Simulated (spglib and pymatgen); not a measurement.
An unreduced description of a crystal follows.

```cif
data_Hf4O24S4
_chemical_formula_sum 'Hf4 O24 S4'
_space_group_name_H-M_alt 'P 1'
_space_group_IT_number 1
_cell_length_a 12.66566
_cell_length_b 8.88322
_cell_length_c 6.83022
_cell_angle_alpha 39.746
_cell_angle_beta 90.000
_cell_angle_gamma 73.338
loop_
_space_group_symop_operation_xyz
  'x, y, z'
loop_
_atom_site_label
_atom_site_type_symbol
_atom_site_fract_x
_atom_site_fract_y
_atom_site_fract_z
_atom_site_occupancy
Hf1 Hf 0.40047 0.30276 0.12211 1
Hf2 Hf 0.25915 0.94408 0.15137 1
Hf3 Hf 0.90047 0.80276 0.79269 1
Hf4 Hf 0.75915 0.44408 0.48079 1
O1 O 0.57601 0.62722 0.21636 1
O2 O 0.88399 0.06855 0.75805 1
O3 O 0.27563 0.17691 0.14969 1
O4 O 0.88399 0.56993 0.25667 1
O5 O 0.36379 0.83944 0.99138 1
O6 O 0.38399 0.06993 0.12379 1
O7 O 0.08361 0.61962 0.05712 1
O8 O 0.77563 0.17829 0.51543 1
O9 O 0.27563 0.67829 0.64831 1
O10 O 0.47764 0.93773 0.64972 1
O11 O 0.79583 0.90740 0.42342 1
O12 O 0.47764 0.51345 0.07400 1
O13 O 0.77563 0.67691 0.01681 1
O14 O 0.58361 0.11962 0.22396 1
O15 O 0.38399 0.56855 0.62517 1
O16 O 0.07601 0.12722 0.04952 1
O17 O 0.86379 0.33944 0.85006 1
O18 O 0.68198 0.80911 0.27834 1
O19 O 0.18198 0.73339 0.19948 1
O20 O 0.18198 0.30911 0.62376 1
O21 O 0.97764 0.01345 0.41942 1
O22 O 0.68198 0.23339 0.85406 1
O23 O 0.29583 0.40740 0.28210 1
O24 O 0.97764 0.43773 0.99514 1
S1 S 0.97307 0.23016 0.07791 1
S2 S 0.18655 0.51668 0.29139 1
S3 S 0.47307 0.73016 0.98209 1
S4 S 0.68655 0.01668 0.19557 1
```

Q: What is the symmetry of this crystal? Give space group, standard cell and sites.

A: Orthorhombic, point group mmm, Pearson symbol oP32; the primitive cell holds 32 atoms. Sites, in one of the equivalent choices of origin:

Space group Pnma (No. 62); a = 11.3207 Å, b = 5.6798 Å, c = 6.8302 Å, α = β = γ = 90.00°

```
atom  site  symmetry       x       y       z
----  ----  --------  ------  ------  ------
Hf      4c       .m.  0.0707  0.2500  0.1647
S       4c       .m.  0.1433  0.7500  0.4521
O       8d         1  0.0542  0.0007  0.9336
O       4c       .m.  0.4660  0.2500  0.0707
O       4c       .m.  0.2538  0.2500  0.0834
O       8d         1  0.1478  0.5379  0.3273
```

The structure is the DFT-relaxed one (GGA, GGA+U or r2SCAN) of Materials Project entry mp-725917. (spglib and pymatgen; tolerance 0.01 Å.)
